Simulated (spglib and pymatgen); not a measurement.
```cif
data_In22La10Ni12
_chemical_formula_sum 'La10 In22 Ni12'
_space_group_name_H-M_alt 'Cmmm'
_space_group_IT_number 65
_space_group_name_Hall '-C 2 2'
_cell_length_a 14.74001
_cell_length_b 14.82751
_cell_length_c 4.49447
_cell_angle_alpha 90.000
_cell_angle_beta 90.000
_cell_angle_gamma 90.000
loop_
_atom_site_label
_atom_site_type_symbol
_atom_site_symmetry_multiplicity
_atom_site_Wyckoff_symbol
_atom_site_fract_x
_atom_site_fract_y
_atom_site_fract_z
_atom_site_occupancy
La1 La 8 p 0.17420 0.13730 0.00000 1
La2 La 2 c 0.00000 0.50000 0.50000 1
In1 In 8 q 0.15510 0.30810 0.50000 1
In2 In 4 i 0.00000 0.30450 0.00000 1
In3 In 4 j 0.50000 0.33880 0.50000 1
In4 In 4 h 0.22500 0.50000 0.50000 1
In5 In 2 a 0.00000 0.00000 0.00000 1
Ni1 Ni 8 p 0.36150 0.08300 0.00000 1
Ni2 Ni 4 h 0.40810 0.50000 0.50000 1
```

What layers does a cut along (100) meet, and what is the surface unit cell?

Surface mesh 4.494 Å × 14.828 Å, angle 90.0°, area 66.64 Å². The stacking repeats (up to a lateral shift) every 7.370 Å. Layers (atoms within 0.1 Å grouped), per mesh:

```csv
layer,height (Å),atoms,gap to next (Å)
1,0.00,In5 La,1.35
2,1.35,Ni,0.69
3,2.04,Ni2,0.24
4,2.29,In2,0.28
5,2.57,La2,0.75
6,3.32,In,0.74
7,4.05,In,0.75
8,4.80,La2,0.28
9,5.08,In2,0.24
10,5.33,Ni2,0.69
11,6.02,Ni,1.35
```

Coordinates from mp-1192186 of the Materials Project (computed, not measured). (spglib and pymatgen; tolerance 0.01 Å.)
